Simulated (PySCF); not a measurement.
Gas-phase reaction: HF + 2 Ag = AgH + AgF

Energies from PySCF (xtb for GFN2), thermal terms from the rigid-rotor harmonic-oscillator model, ideal gas at 1 bar. † marks an energy on the PBE0/def2-TZVP geometry and frequencies; other levels use their own. Open shells (unrestricted): Ag (multiplicity 2); the rest are closed-shell singlets. GFN2 has no spin-polarisation term. Ag: scalar-relativistic def2 core potential, no spin-orbit coupling.

GFN2-xTB gives ΔH°(298 K) = -477 kJ.

**Question.** What do PBE0/def2-QZVP†, M06-2X/def2-TZVP†, PBE0/def2-SVP† give?

**Answer.** PBE0/def2-QZVP†: 20 kJ; M06-2X/def2-TZVP†: 47 kJ; PBE0/def2-SVP†: 16 kJ. For scale, ΔH°(298 K) is -477 kJ at this level, -14 kJ at ωB97M-V/def2-TZVP†, and runs from -477 to 119 kJ over the 18 levels computed († marks an energy on the PBE0/def2-TZVP geometry).
